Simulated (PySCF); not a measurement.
Gas-phase reaction: 2 SiHF + 2 SiH₂F₂ → 2 SiF₃ + Si₂H₆

Energies from PySCF, thermal terms from the rigid-rotor harmonic-oscillator model, ideal gas at 1 bar. † marks an energy on the PBE0/def2-TZVP geometry and frequencies. MP2 and CCSD(T) freeze the core. Open shells (unrestricted): SiF₃ (multiplicity 2); the rest are closed-shell singlets. B3LYP is the form with VWN-RPA correlation. SiHF: computed as isolated molecules; such fragments, hydroxides, amides, oligomers or adducts are transient or little studied in the gas. MP2 isn't extrapolated to the basis-set limit. CCSD(T) isn't extrapolated to the basis-set limit.

```
level                ΔH°(298 K), kJ
-------------------  --------------
B3LYP/def2-TZVP†                -54
CCSD(T)/def2-SVP†               -38
CCSD(T)/def2-TZVPP†             -58
HF/def2-TZVP†                     ?
MP2/def2-TZVPP†                   ?
PBE0/def2-QZVP†                -109
PBE0/def2-SVP†                    ?
ωB97M-V/def2-TZVP†                ?
```

**Question.** Some entries are withheld; supply them.

**Answer.** 
- HF/def2-TZVP†, ΔH°(298 K), kJ: -116
- MP2/def2-TZVPP†, ΔH°(298 K), kJ: -85
- PBE0/def2-SVP†, ΔH°(298 K), kJ: -100
- ωB97M-V/def2-TZVP†, ΔH°(298 K), kJ: -34
